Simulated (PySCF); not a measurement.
Gas-phase reaction: 2 SiCl + 6 F + SiCl4 → 3 SiCl2F2

Computed with PySCF and rigid-rotor harmonic-oscillator thermochemistry at 1 bar. † marks an energy on the PBE0/def2-TZVP geometry and frequencies; other levels use their own. MP2 and CCSD(T) freeze the core. 6-31G* has spherical d functions here. Open shells (unrestricted): SiCl (multiplicity 2, electronic degeneracy 4), F (multiplicity 2, electronic degeneracy 6); the rest are closed-shell singlets. Spin-orbit splitting is ignored; it lowers the true energy and changes the entropy of SiCl, F. B3LYP is the form with VWN-RPA correlation. MP2 isn't extrapolated to the basis-set limit; its ΔH°(298 K) is -3370.6 kJ in def2-SVP and -3624.8 kJ in def2-TZVPP. CCSD(T) isn't extrapolated to the basis-set limit; its ΔH°(298 K) is -3162.6 kJ in def2-SVP and -3411.9 kJ in def2-TZVPP. The harmonic model lacks anharmonicity and excited electronic states, which grow with temperature; levels with a mode under 35 cm⁻¹ are left out.

```json
[
 {"level": "B3LYP/def2-TZVP†", "ΔE electronic, kJ": "-3406", "ΔH°(298 K), kJ": "-3376", "ΔS°(298 K), J/K": "-803", "ΔG°(2500 K), kJ": "-1351"},
 {"level": "CCSD(T)/def2-SVP†", "ΔE electronic, kJ": "-3192", "ΔH°(298 K), kJ": "-3163", "ΔS°(298 K), J/K": "-803", "ΔG°(2500 K), kJ": "-1137"},
 {"level": "HF/6-31G*", "ΔE electronic, kJ": "-2596", "ΔH°(298 K), kJ": "-2563", "ΔS°(298 K), J/K": "-810", "ΔG°(2500 K), kJ": "-514"},
 {"level": "MP2/def2-SVP†", "ΔE electronic, kJ": "-3400", "ΔH°(298 K), kJ": "-3371", "ΔS°(298 K), J/K": "-803", "ΔG°(2500 K), kJ": "-1345"},
 {"level": "MP2/def2-TZVPP†", "ΔE electronic, kJ": "-3655", "ΔH°(298 K), kJ": "-3625", "ΔS°(298 K), J/K": "-803", "ΔG°(2500 K), kJ": "-1599"},
 {"level": "PBE/def2-TZVP†", "ΔE electronic, kJ": "-3501", "ΔH°(298 K), kJ": "-3471", "ΔS°(298 K), J/K": "-803", "ΔG°(2500 K), kJ": "-1446"},
 {"level": "PBE0/def2-TZVP", "ΔE electronic, kJ": "-3413", "ΔH°(298 K), kJ": "-3383", "ΔS°(298 K), J/K": "-803", "ΔG°(2500 K), kJ": "-1357"},
 {"level": "r2SCAN/def2-TZVP†", "ΔE electronic, kJ": "-3514", "ΔH°(298 K), kJ": "-3484", "ΔS°(298 K), J/K": "-803", "ΔG°(2500 K), kJ": "-1458"},
 {"level": "ωB97X-V/def2-TZVP†", "ΔE electronic, kJ": "-3500", "ΔH°(298 K), kJ": "-3470", "ΔS°(298 K), J/K": "-803", "ΔG°(2500 K), kJ": "-1444"}
]
```
ΔH° is lowest at MP2/def2-TZVPP† and highest at HF/6-31G*. No reference value is set beside these.
